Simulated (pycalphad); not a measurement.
An equivalent pycalphad script:

```python
from pycalphad import Database, equilibrium, calculate, variables as v
import numpy as np
db = Database('COST507.tdb')
comps = ['AL', 'W', 'VA']
phases = ['AL12W', 'AL2W', 'AL4W', 'AL5W', 'AL77W23', 'AL7W3', 'BCC_A2', 'FCC_A1', 'LIQUID']
eq = equilibrium(db, comps, phases, {v.X('W'): 0.502, v.T: np.arange(3050, 499, -50), v.P: 101325, v.N: 1}, output=['HM', 'SM'])
```

CALPHAD calculation (pycalphad, COST 507 light-alloy database (1999)), 1 atm. No gas phase is included, though pure Al would boil below 2777 °C. These are 1990s assessments: newer ones move some temperatures and phases. Phase fractions are per mole of atoms. Diffusion is slow at the low end, where real alloys seldom reach equilibrium.

Results at three of the temperatures:

```
T = 2800.00 K, P = 101325 Pa, N = 1 mol of atoms
G = -204075 J/mol, H = 84378 J/mol, S = 103.02 J/(mol K)  (SER reference)
chemical potentials (J/mol): Al -215159, W -193078
phase             fraction      x(Al)       x(W)
LIQUID              0.7798     0.6241     0.3759
BCC_A2              0.2202     0.0515     0.9485
```

```
T = 2050.00 K, P = 101325 Pa, N = 1 mol of atoms
G = -131048 J/mol, H = 56595 J/mol, S = 91.53 J/(mol K)  (SER reference)
chemical potentials (J/mol): Al -136643, W -125498
phase             fraction      x(Al)       x(W)
LIQUID              0.6268     0.7433     0.2567
BCC_A2              0.3732     0.0860     0.9140
```

```
T = 1200.00 K, P = 101325 Pa, N = 1 mol of atoms
G = -62850 J/mol, H = 18435 J/mol, S = 67.74 J/(mol K)  (SER reference)
chemical potentials (J/mol): Al -66239, W -59489
phase             fraction      x(Al)       x(W)
AL4W                0.5672     0.8000     0.2000
BCC_A2              0.4328     0.1023     0.8977
```

Changes of the phase set, refined by bisection:

| T (°C) | phases above | phases below |
|---|---|---|
| 1652.5 | bcc + liquid | AL2W + bcc |
| 1329.4 | AL2W + bcc | AL7W3 + bcc |
| 1306.9 | AL7W3 + bcc | AL77W23 + bcc |
| 1297.9 | AL77W23 + bcc | AL4W + bcc |

Database names, with the compositions (at.%) that they take in these runs: AL2W: Al 67 W 33; AL7W3: Al 70 W 30; AL4W: Al 80 W 20. BCC_A2 is bcc.
